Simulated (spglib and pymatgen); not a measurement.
Space group P4/mmm (No. 123); a = 4.534 Å, b = 4.534 Å, c = 7.414 Å, α = 90.00°, β = 90.00°, γ = 90.00°

```csv
atom,site,symmetry,x,y,z
Er,1a,4/mmm,0.0000,0.0000,0.0000
In,1c,4/mmm,0.5000,0.5000,0.0000
In,4i,2mm.,0.0000,0.5000,0.3058
Co,1b,4/mmm,0.0000,0.0000,0.5000
```

Expand the sites to the full conventional cell.

7 atoms, in fractional coordinates:

| atom | x | y | z |
|---|---|---|---|
| Er | 0.0000 | 0.0000 | 0.0000 |
| In | 0.5000 | 0.5000 | 0.0000 |
| In | 0.0000 | 0.5000 | 0.3058 |
| In | 0.0000 | 0.5000 | 0.6942 |
| In | 0.5000 | 0.0000 | 0.3058 |
| In | 0.5000 | 0.0000 | 0.6942 |
| Co | 0.0000 | 0.0000 | 0.5000 |

Coordinates from mp-12872 of the Materials Project (computed, not measured). (spglib and pymatgen; tolerance 0.01 Å.)
